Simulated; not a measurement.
# What LiSnBr3 (model cell, started as cubic perovskite with Sn in the octahedra) distorts into

Which phase does LiSnBr3 (model cell, started as cubic perovskite with Sn in the octahedra) fall into along its unstable mode, and how much energy does it gain?

Calculated with an electronic-structure code; DFT PBEsol, scalar-relativistic, plane waves, PAW; PAW set soft_1.

The structure was built from a prototype and need not be the compound's stable phase.

In doubt: the program warns that the response may not be converged on this k-mesh (step 2), which bears on dielectric and field responses.

## (1) Set-up

The structure is cubic, space group Pm-3m (No. 221). Conventional cell: a = 5.712 Å, b = 5.712 Å, c = 5.712 Å, α = 90.00°, β = 90.00°, γ = 90.00°. Nearest to Li lie 12 Br at 4.04 Å. Nearest to Sn lie 6 Br at 2.86 Å. Nearest to Br lie 2 Sn at 2.86 Å. Farther neighbours and most contacts between anions are not listed.

## (2) Phonons on a q mesh

The cell comes from relaxations at this level that are not shown. Stability and thermal properties need the whole zone. Linear response on a 2×2×2 q mesh gives force constants as far as a supercell of that size would.

File input.yaml:

```yaml
crystal:
  lattice:
    - [5.7117303292, 0.0, 0.0]
    - [0.0, 5.7117303292, 0.0]
    - [0.0, 0.0, 5.7117303292]
  atoms:
    - { symbol: Li, position: [0.0, 0.0, 0.0] }
    - { symbol: Sn, position: [0.5, 0.5, 0.5] }
    - { symbol: Br, position: [0.5, 0.5, 0.0] }
    - { symbol: Br, position: [0.5, 0.0, 0.5] }
    - { symbol: Br, position: [0.0, 0.5, 0.5] }
kpoints:
  mp_grid: { grid: [6, 6, 6] }
hamiltonian:
  xc: pbesol
  pseudopotentials: { kind: paw, paw: { folder: soft_1 }, xc_functional: pbe }
scf:
  occupations: { method: gaussian, width: 0.01 }
output:
  eigenvalues: true
phonons:
  method: dfpt
  qmesh: [2, 2, 2]
  temperatures: { t_max: 1000, t_step: 50 }
  qpath:
    path:
      - [[0.0, 0.0, 0.0], [0.0, 0.5, 0.0], [0.5, 0.5, 0.0], [0.0, 0.0, 0.0], [0.5, 0.5, 0.5], [0.0, 0.5, 0.0]]
      - [[0.5, 0.5, 0.5], [0.5, 0.5, 0.0]]
    npoints: 10
```

On the command line:

```
> dft run input.yaml --threads 4 --pin off --max-ram 16384MiB --backend cpu --events-out ev --progress --plain --runs-dir out
```

Numbers of over 12 decimals in the logs are rounded to 6 here.

Output:

```text
Engine: dft, aarch64-unknown-linux-gnu
Pseudopotentials: kind: paw
Pseudopotential: Li, paw, valence charge 3, recommended cutoff 420 eV (normal), soft_1/Li.paw
Pseudopotential: Sn, paw, valence charge 14, recommended cutoff 420 eV (normal), soft_1/Sn.paw
Pseudopotential: Br, paw, valence charge 7, recommended cutoff 420 eV (normal), soft_1/Br.paw
Functional definition: PBEsol
  exchange = pbesol_x
  correlation = pbesol_c
Crystal: 5 atoms, lattice volume = 186.339 Å³
Basis set: ecut = 420 eV, 3743 PW (Γ), exchange–correlation on 80×80×80 points (8 copies of the dense FFT grid, shifted against one another)
Bands: 24, of which v1, the nominal top of the filled ones, is band 19 counted from 1 (18 counted from 0)
Symmetry: 48 space group operations
k-points: 20 of 216
Non-local potential: Li, projectors of the file, l = 0: 3, l = 1: 2, l = 2: 1
Non-local potential: Sn, projectors of the file, l = 0: 2, l = 1: 2, l = 2: 2, l = 3: 1
Non-local potential: Br, projectors of the file, l = 0: 2, l = 1: 2, l = 2: 2
PAW form: soft (Blöchl's): semilocal exchange-correlation on the pseudo side does not see the compensation charge
PAW frozen core: Sn, regenerated for the run's functional, and the local potential with it (the file was generated under x = pbe(κ = 0.804, μ = 0.219515), c = pbe(β = 0.066725))
PAW frozen core: Br, regenerated for the run's functional, and the local potential with it (the file was generated under x = pbe(κ = 0.804, μ = 0.219515), c = pbe(β = 0.066725))
PAW one-centre angular grid: Li, 110 points (default); XC on 64 Gauss nodes
PAW one-centre angular grid: Sn, 590 points (default); XC on 64 Gauss nodes
PAW one-centre angular grid: Br, 110 points (default); XC on 64 Gauss nodes
Initial density: superposition of atomic densities (chi_scale 0.1, normalization cell), built separately for each of the 2 bonded fragments (scf.initial_density.interfragment_charge_transfer: auto; true builds it for the cell as a whole; a typed value also counts as a typed key of the start: scf.initial_density.chi_scale says what that changes, if anything)
Initial wavefunctions: pseudopotential atomic-orbital guess
Functional: x = pbesol(κ = 0.804, μ = 0.123457), c = pbesol(β = 0.046)
SCF iter   1: F=—  HF=-14366.970054 eV  |F-HF|=—  |Δ(HF+E_count)|=         —  Δρ=2.00e-2  dr2=2.01e0  ethr=3.10e-3  ⟨swp⟩=7.6  Hψ=2666  notcnv=0
preconditioner: auto → LDOS  [insulator: Δε(μ)=0.709 eV  Ē_g=6.717 eV  σ=0.010 eV  W_gap=0.67  n_scr=26 (ndim 8)  ℏωp=12.2 eV  f_vac=0.016  D(μ)=1.43/eV (n_scr^D=6)  ε∞_Penn≈4.3  β→1.0]
SCF iter   2: F=—  HF=-14366.158034 eV  |F-HF|=—  |Δ(HF+E_count)|=   8.12e-1  Δρ=1.14e-2  dr2=1.81e-1  ethr=3.10e-3  ⟨swp⟩=3.1  Hψ=1158  notcnv=0  defer=19
preconditioner: auto → Resta (q_TF=auto, 2.093 Å⁻¹)  ε∞=4.5  [insulator: Δε(μ)=0.134 eV  Ē_g=6.520 eV  σ=0.010 eV  W_gap=1.00  n_scr=26 (ndim 8)  ℏωp=12.2 eV  f_vac=0.221  D(μ)=0.00/eV (n_scr^D=0)  ε∞_Penn≈4.5  β→0.5]
SCF iter   3: F=—  HF=-14366.082191 eV  |F-HF|=—  |Δ(HF+E_count)|=   7.58e-2  Δρ=2.36e-3  dr2=1.41e-2  ethr=4.77e-4  ⟨swp⟩=3.2  Hψ=1131  notcnv=0  defer=19
SCF iter   4: F=—  HF=-14366.087113 eV  |F-HF|=—  |Δ(HF+E_count)|=   4.92e-3  Δρ=8.05e-4  dr2=1.36e-3  ethr=3.72e-5  ⟨swp⟩=2.4  Hψ=732  notcnv=0  defer=19
SCF iter   5: F=—  HF=-14366.088664 eV  |F-HF|=—  |Δ(HF+E_count)|=   1.55e-3  Δρ=1.57e-4  dr2=1.08e-4  ethr=3.57e-6  ⟨swp⟩=2.1  Hψ=757  notcnv=0  defer=19
SCF iter   6: F=—  HF=-14366.088704 eV  |F-HF|=—  |Δ(HF+E_count)|=   3.94e-5  Δρ=5.11e-5  dr2=1.09e-5  ethr=2.85e-7  ⟨swp⟩=3.0  Hψ=894  notcnv=0  defer=19
SCF iter   7: F=—  HF=-14366.088720 eV  |F-HF|=—  |Δ(HF+E_count)|=   1.61e-5  Δρ=1.46e-5  dr2=1.01e-6  ethr=2.88e-8  ⟨swp⟩=2.0  Hψ=677  notcnv=0  defer=19
SCF iter   8: F=—  HF=-14366.088721 eV  |F-HF|=—  |Δ(HF+E_count)|=   1.14e-6  Δρ=3.41e-6  dr2=4.18e-8  ethr=2.65e-9  ⟨swp⟩=2.5  Hψ=769  notcnv=0  defer=19
SCF iter   9: F=—  HF=-14366.088721 eV  |F-HF|=—  |Δ(HF+E_count)|=   1.36e-7  Δρ=4.46e-7  dr2=6.62e-10  ethr=1.10e-10  ⟨swp⟩=2.0  Hψ=716  notcnv=0  defer=19
SCF iter  10: F=-14366.088721 eV  HF=-14366.088721 eV  |F-HF|=5.82e-11  |Δ(HF+E_count)|=   1.40e-9  Δρ=6.13e-8  dr2=7.78e-12  ethr=1.00e-12  ⟨swp⟩=12.4  Hψ=3390  notcnv=0
SCF 1 converged in 10 iterations: F = -14366.088721 eV  dr2 = 7.78e-12
  greatest PAW one-centre occupation: 0.999 electrons in one spin orbital (limit 2), on the Li atom at site 0 (counted from 0), in its partial waves of l = 0
Initial density: read from a saved state, or passed on in memory by an earlier SCF of this step, an earlier step, the calling program or the single point that the run made first
[...]
eigensolver tolerance schedule: the retry pair's looser diagonalisation over-reported the residual by 149098.64 of it (diagonalisation noise at an unbounded share of the residual, at the tolerance the schedule requests for it); recorded, not acted on — ethr = c·dr2/N_el stays at c = 1.0e-1
preconditioner: auto → Resta (q_TF=auto, 2.093 Å⁻¹)  ε∞=4.4  [insulator: Δε(μ)=0.105 eV  Ē_g=6.592 eV  σ=0.010 eV  W_gap=1.00  n_scr=26 (ndim 8)  ℏωp=12.2 eV  f_vac=0.203  D(μ)=0.00/eV (n_scr^D=0)  ε∞_Penn≈4.4]
[...]
SCF 2 converged in 4 iterations: F = -14366.088721 eV  dr2 = 6.28e-12
k-points: 40 of 216 (irreducible under 8 space group operations, time reversal used)
[...]
eigensolver tolerance schedule: the retry pair's looser diagonalisation over-reported the residual by 127073.44 of it (diagonalisation noise at an unbounded share of the residual, at the tolerance the schedule requests for it); recorded, not acted on — ethr = c·dr2/N_el stays at c = 1.0e-1
preconditioner: auto → Resta (q_TF=auto, 2.093 Å⁻¹)  ε∞=4.4  [insulator: Δε(μ)=0.105 eV  Ē_g=6.593 eV  n_scr=26 (ndim 8)  ℏωp=12.2 eV  f_vac=0.203  ε∞_Penn≈4.4]
SCF iter   2: F=—  HF=-14366.088721 eV  |F-HF|=—  |Δ(HF+E_count)|=   1.21e-6  Δρ=3.89e-7  dr2=2.36e-10  ethr=1.18e-12  ⟨swp⟩=4.7  Hψ=2942  notcnv=0  defer=114
SCF iter   3: F=-14366.088721 eV  HF=-14366.088721 eV  |F-HF|=5.64e-11  |Δ(HF+E_count)|=  5.46e-11  Δρ=2.59e-7  dr2=9.37e-11  ethr=1.00e-12  ⟨swp⟩=8.4  Hψ=4109  notcnv=0
SCF 3 converged in 3 iterations: F = -14366.088721 eV  dr2 = 9.37e-11
NSCF: frozen V_eff on 6 k-points
DFPT response loops at Γ: preconditioner auto → none (the input reference at scf.mixing.eps_inf says where Resta's filter doesn't serve); β = 0.50; Broyden in place of MSR1
k-points: 196 of 1728 (irreducible under 8 space group operations, time reversal used)
iter 1 solved again at ethr=5.47e-7 eV; its pass at ethr=3.10e-3 eV (dr2=2.08e-4 eV) is discarded
[...]
NSCF: frozen V_eff on 20 k-points
NSCF: frozen V_eff on 64 k-points
DFPT response loops at q = (0, 0, 0) (fractional): mixed as the last ones told, above
NSCF: frozen V_eff on 128 k-points
DFPT response loops at q = (0, 0, -0.5) (fractional): mixed as the last ones told, above
NSCF: frozen V_eff on 128 k-points
DFPT response loops at q = (0, -0.5, -0.5) (fractional): mixed as the last ones told, above
NSCF: frozen V_eff on 128 k-points
DFPT response loops at q = (-0.5, -0.5, -0.5) (fractional): mixed as the last ones told, above
SCF converged after 10 iterations
Free energy (F): -14366.088721 eV
Harris-Foulkes:  -14366.088721 eV  (|F-HF|=5.82e-11)
Internal energy: -14366.088721 eV  (E = F + TS)
E sigma→0 (E₀):  -14366.088721 eV
Fermi energy:    3.879328 eV
--- Per-component energies (eV) ---
  E_band       = -362.023202
  E_kinetic    = 575.120730
  E_local      = -2872.172427  (includes V_loc(G=0)·N_el)
  E_nonlocal   = 283.481466
  E_hartree    = 1210.947952
  E_xc         = -717.137007
  E_vxc        = -417.219449  (∫ρ·V_xc dr)
  E_paw        = -11123.543568  (= ΣΔE_a)
  E_vpaw       = -353.130063  (= ΣTr[D̂ρ^β])
  E_aug_tail   = 0.000542  (compensation charges beyond the density's cutoff)
  E_ewald      = -1723.348060
  E_core_change = 0.561652  (= ΣΔE_core)
  E_smearing   = -0.000000  (= −TS)
  E_closure    = 0.000000  (closes the sum)
  Σ components = -14366.088721   (vs F -14366.088721, Δ=0.00e0)
--- Band table (eV; the first three rows and the last of 20) ---
  k-point 0: bands = [... 15 lower, 0.2933, 0.3337, 0.3337, 0.3337, 3.9637, 7.9577, 7.9577, 7.9828, ... 1 higher]
  k-point 1: bands = [... 15 lower, 0.2611, 0.3235, 0.3235, 0.3859, 4.1886, 7.1768, 7.6061, 7.6061, ... 1 higher]
  k-point 2: bands = [... 15 lower, 0.1988, 0.3307, 0.3307, 0.9031, 4.7527, 5.9794, 6.3855, 7.3598, ... 1 higher]
  k-point 19: bands = [... 15 lower, 0.8534, 0.8534, 0.8534, 3.8272, 3.9324, 3.9324, 3.9324, 4.7199, ... 1 higher]
--- Phonons (Γ-DFPT): 4 representative perturbations + reference (Σ response iterations 12) ---
  ASR residual: 3.220e-5 → 0.000e0 eV/Å²; symmetrization residual: 1.798e-6 eV/Å²
  ASR residual per site (eV/Å²): 2.36e-5 1.18e-5 3.22e-5 3.22e-5 3.22e-5
  Γ frequencies (cm⁻¹): -163.18 -163.18 -163.18 -29.91 -29.91 -29.91 0.00 0.00 0.00 8.92 8.92 8.92 84.79 84.79 84.79
  Unit cell's response to a homogeneous field, on a k mesh of 12×12×12: 1 representative field direction (Σ response iterations 9)
  ε∞ (high-frequency dielectric tensor):
        9.575383    -0.000000     0.000000
       -0.000000     9.575383     0.000000
        0.000000     0.000000     9.575383
  ε⁰ (static dielectric tensor): not given — the deck does not say what the cell's rigid motions are, and on a molecule in a box or a wire the rigid rotations would enter the sum over the modes at Γ. For a crystal or a slab, whose only rigid motions are the translations, set phonons.rigid_motions: translations.
  Born effective charges Z* (e; rows j = field, columns β = displacement):
    site 0:
         1.39271    0.00000   -0.00000
        -0.00000    1.39271    0.00000
         0.00000    0.00000    1.39271
    site 1:
         5.14921    0.00000    0.00000
        -0.00000    5.14921    0.00000
        -0.00000    0.00000    5.14921
    site 2:
        -0.37612   -0.00000    0.00000
         0.00000   -0.37612    0.00000
        -0.00000    0.00000   -5.78968
    site 3:
        -0.37612    0.00000    0.00000
        -0.00000   -5.78968    0.00000
         0.00000    0.00000   -0.37612
    site 4:
        -5.78968   -0.00000   -0.00000
         0.00000   -0.37612    0.00000
         0.00000    0.00000   -0.37612
  Z* charge neutrality: 4.806e-6 e pre-enforcement
  k-mesh period / interband length: 68.5 Å / 9.40 Å = 7.29 at k = (-0.5000, -0.5000, -0.5000), direct gap 0.108 eV — UNDER 14: by this measure the k-mesh is too coarse for the response
  optical modes at Γ without the LO–TO term, one row a degenerate level:
      ω (cm⁻¹)  modes    IR ((D/Å)²/amu)
       -163.18      3            18.3587
        -29.91      3             0.0000
          8.92      3             4.7349
         84.79      3            40.9896
  optical modes at Γ + LO–TO along q̂ = [1.0000, 0.0000, 0.0000]:
      ω (cm⁻¹)  modes    IR ((D/Å)²/amu)
       -163.18      2            12.2391
       -148.90      1             2.1400
        -29.91      3             0.0000
          8.92      2             3.1566
         25.75      1             0.1408
         84.79      2            27.3264
        166.38      1            19.0802
  optical modes at Γ + LO–TO along q̂ = [0.0000, 1.0000, 0.0000]:
      ω (cm⁻¹)  modes    IR ((D/Å)²/amu)
       -163.18      2            12.2391
       -148.90      1             2.1400
        -29.91      3             0.0000
          8.92      2             3.1566
         25.75      1             0.1408
         84.79      2            27.3264
        166.38      1            19.0802
  optical modes at Γ + LO–TO along q̂ = [0.0000, 0.0000, 1.0000]:
      ω (cm⁻¹)  modes    IR ((D/Å)²/amu)
       -163.18      2            12.2391
       -148.90      1             2.1400
        -29.91      3             0.0000
          8.92      2             3.1566
         25.75      1             0.1408
         84.79      2            27.3264
        166.38      1            19.0802
--- Phonons (arbitrary-q DFPT): 4 irreducible q on the 2×2×2 mesh ---
  q = [0.0000, 0.0000, 0.0000] (star 1, of the zone-centre solve; hermiticity 2.17e-6, symmetrization 6.41e-12): -163.18 -163.18 -163.18 -29.91 -29.91 -29.91 -0.00 0.00 0.00 8.92 8.92 8.92 84.79 84.79 84.79
  q = [0.0000, 0.0000, -0.5000] (star 3, 9 solved perturbations in 504 linear systems a pass and spin channel, the states on 64 of 216 k-point pairs; hermiticity 3.02e-7, symmetrization 2.08e-8): -155.88 -155.88 -28.93 -28.93 -13.46 29.57 30.16 30.16 37.62 37.62 38.84 91.25 91.25 128.90 165.40
  q = [0.0000, -0.5000, -0.5000] (star 3, 9 solved perturbations in 504 linear systems a pass and spin channel, the states on 64 of 216 k-point pairs; hermiticity 4.45e-7, symmetrization 3.17e-9): -147.42 -142.37 -142.37 -49.26 -10.43 -10.43 36.27 43.24 43.24 54.41 93.96 137.48 137.48 148.44 162.93
  q = [-0.5000, -0.5000, -0.5000] (star 1, 4 solved perturbations in 184 linear systems a pass and spin channel, the states on 64 of 216 k-point pairs; hermiticity 1.47e-7, symmetrization 1.38e-8): -160.16 -160.16 -160.16 -49.33 -49.33 -49.33 70.22 70.22 70.22 128.58 128.58 128.58 148.16 148.16 165.90
  sum rule: each row above includes the acoustic sum rule's correction from the zone centre's row sums; it moved no ω² by more than (0.96 cm⁻¹)²
  mesh force constants: q→R imaginary residual 5.86e-18; ASR residual 3.220e-5 → 0.000e0 eV/Å²; symmetrization residual 4.441e-15 eV/Å²
  interpolated dispersion: 63 rows × 15 modes
  density of states and harmonic sums: on the 12×12×12 q-mesh, interpolated from the force constants of a 2×2×2 supercell (with the dipole–dipole term)
  largest difference from the sums on the solved wave vectors: F 5.91e-2 eV, S 6.90e-5 and C_V 1.23e-5 eV/K
  zero-point energy: 0.048960 eV/cell   skipped modes (ω ≤ 0): 495, of them read as no rigid motion or as one in doubt: 492 (5.887e0 modes/cell left out, lowest -163.18 cm⁻¹)   left out of the sums: 3.93e-1 of the cell's modes: C_V's classical limit lies that fraction below 3 k_B per atom; for a crystal, a wire or a layer, F and S can be off by more, and a phonons.interpolated_qmesh denser along its periods is the remedy for the sampling
```

Wall time 3.2 min (4 threads of Arm Neoverse V2, shared host); peak memory 3.2 GiB; 12 min of CPU time.

Reading the cycles: dr2 is the Hartree energy of the density residual (eV), the measure of convergence; HF is the Harris–Foulkes estimate of the energy, which meets the free energy F at convergence.

This step gave:

| Quantity | Value |
| --- | --- |
| gap on the k-mesh | 0.1052 eV |
| volume per atom | 37.27 Å³ |
| sum-rule residual before enforcement | 3.22e-5 eV/Å² |
| lowest frequency on the path | -163.2 cm⁻¹ |
| point group | m-3m |
| highest frequency on the path or at a solved wavevector | 168.3 cm⁻¹ |
| highest optical mode at the zone centre (no LO-TO term) | 84.79 cm⁻¹ |
| lowest optical zone-centre mode | -163.2 cm⁻¹ |
| lowest mode on the q mesh (acoustic modes at Γ apart) | -163.2 cm⁻¹ |

Frequencies (cm⁻¹) solved at each irreducible wavevector; negative means imaginary. Frequencies by wavevector, by row:

| q in reciprocal lattice units | star | mode 1 | mode 2 | mode 3 | mode 4 | mode 13 | mode 14 | mode 15 |
| --- | --- | --- | --- | --- | --- | --- | --- | --- |
| 0 0 0 | 1 | -163.2 | -163.2 | -163.2 | -29.9 | 84.8 | 84.8 | 84.8 |
| 0 0 -0.5 | 3 | -155.9 | -155.9 | -28.9 | -28.9 | 91.2 | 128.9 | 165.4 |
| 0 -0.5 -0.5 | 3 | -147.4 | -142.4 | -142.4 | -49.3 | 137.5 | 148.4 | 162.9 |
| -0.5 -0.5 -0.5 | 1 | -160.2 | -160.2 | -160.2 | -49.3 | 148.2 | 148.2 | 165.9 |

Interpolated from a 2×2×2 q mesh, with the LO-TO term (at Γ the limit along the path; where Γ stands inside the path, tables give the limit on arrival). Phonon branches along the path, in cm⁻¹:

| point | branch 1 | branch 2 | branch 3 | branch 4 | branch 12 | branch 13 | branch 14 | branch 15 |
| --- | --- | --- | --- | --- | --- | --- | --- | --- |
| Γ | -163 | -163 | -149 | -30 | 26 | 85 | 85 | 166 |
| halfway | -160 | -160 | -106 | -27 | 88 | 88 | 88 | 168 |
| X | -156 | -156 | -29 | -29 | 91 | 91 | 129 | 165 |
| halfway | -152 | -149 | -105 | -41 | 101 | 127 | 133 | 164 |
| M | -147 | -142 | -142 | -49 | 138 | 138 | 148 | 163 |
| halfway | -156 | -139 | -124 | -37 | 90 | 98 | 115 | 165 |
| Γ | -163 | -163 | -149 | -30 | 26 | 85 | 85 | 166 |
| halfway | -146 | -146 | -134 | -39 | 97 | 117 | 117 | 161 |
| R | -160 | -160 | -160 | -49 | 129 | 148 | 148 | 166 |
| halfway | -153 | -150 | -130 | -43 | 120 | 131 | 132 | 163 |
| X | -156 | -156 | -29 | -29 | 91 | 91 | 129 | 165 |
| jump to R | -160 | -160 | -160 | -49 | 129 | 148 | 148 | 166 |
| halfway | -154 | -151 | -151 | -49 | 133 | 133 | 148 | 164 |
| M | -147 | -142 | -142 | -49 | 138 | 138 | 148 | 163 |

Symmetry leaves 4 wavevectors to solve. The lowest mode among them, the acoustic zeros apart, lies at Γ and is imaginary, 163.2i cm⁻¹, so the energy falls along it.

## (3) The mode frozen in, largest atomic shift 0 Å

The mode followed lies at q = (-0.5, -0.5, -0.5) with frequency 160.2i cm⁻¹ and is 3-fold degenerate, one of the unstable modes though not the softest. At small amplitude the distorted cell has space group no. 166 by a symmetry search on the positions. The undistorted cell that holds it gives the zero of energy on the same k mesh.

System of this step: LiSnBr3 (model cell, started as cubic perovskite with Sn in the octahedra). It takes space group Pm-3m (No. 221, cubic). The conventional cell has a = 5.712 Å, b = 5.712 Å, c = 5.712 Å, α = 90.00°, β = 90.00°, γ = 90.00°. Li has 12 Br at 4.04 Å nearest. Nearest to Sn lie 6 Br at 2.86 Å. Nearest to Br lie 2 Sn at 2.86 Å. Farther neighbours and most contacts between anions are not listed.

input.yaml, the sections that differ from step 2:

```yaml
crystal:
  lattice:
    - [5.7117303292, 5.7117303292, 0.0]
    - [5.7117303292, 0.0, 5.7117303292]
    - [5.7117303292, 0.0, -5.7117303292]
  atoms:
    - { symbol: Li, position: [0.0, 0.0, 0.0] }
    - { symbol: Li, position: [0.0, 0.5, 0.5] }
    - { symbol: Sn, position: [0.5, 0.25, 0.75] }
    - { symbol: Sn, position: [0.5, 0.75, 0.25] }
    - { symbol: Br, position: [0.5, 0.0, 0.0] }
    - { symbol: Br, position: [0.5, 0.5, 0.5] }
    - { symbol: Br, position: [0.0, 0.5, 0.0] }
    - { symbol: Br, position: [0.0, 0.0, 0.5] }
    - { symbol: Br, position: [0.5, 0.0, 0.5] }
    - { symbol: Br, position: [0.5, 0.5, 0.0] }
output:
  forces: true
  stress: true
  eigenvalues: true
# kpoints, hamiltonian, scf: as in step 2
# phonons: removed
```

Output:

```text
[...]
Crystal: 10 atoms, lattice volume = 372.677 Å³
Basis set: ecut = 420 eV, 7391 PW (Γ), exchange–correlation on 108×108×108 points (8 copies of the dense FFT grid, shifted against one another)
Bands: 48, of which v1, the nominal top of the filled ones, is band 38 counted from 1 (37 counted from 0)
Symmetry: 96 space group operations
[...]
k-points: 16 of 216
[...]
k-point 0: bands = [... 34 lower, 0.8506, 0.8506, 0.8506, 3.8272, 3.9348, 3.9348, 3.9348, 3.9632, ... 5 higher]
  k-point 1: bands = [... 34 lower, 0.7713, 0.7713, 0.8085, 2.8859, 4.1331, 4.2966, 4.2966, 4.8301, ... 5 higher]
  k-point 2: bands = [... 34 lower, 0.6415, 0.6415, 0.6974, 1.9055, 4.5679, 5.0940, 5.1586, 5.1586, ... 5 higher]
  k-point 15: bands = [... 34 lower, 0.4279, 0.7216, 1.6601, 2.1224, 4.6313, 4.8506, 5.4101, 5.4895, ... 5 higher]
[key lines of the parts left out:]
SCF converged after 8 iterations
Free energy (F): -28732.201229 eV
Fermi energy:    3.880519 eV
P = ⅓ Tr σ = -0.0601 GPa (-0.601 kbar)
```

Run time: 4.4 s. Hardware: 4 threads; peak memory 0.88 GiB; 17 s of CPU time.

Numbers from this step:

| Property | Result |
| --- | --- |
| pressure | -0.06014 GPa |
| gap on the k-mesh | 0.1076 eV |
| energy from the undistorted cell | 0 meV/atom |

The run ends at a pressure of -0.06 GPa.

(Continued in part 2 of 3.)

[Logs are printed without paths, hosts, clocks, repeated set-up lines and the standing remarks that a program may print on its own settings, such as how far it seeks lower states.]

[Hosts, paths, dates, database ids (printed as entryN), source tags and the programs' standing remarks are cut or masked in the printed files.]
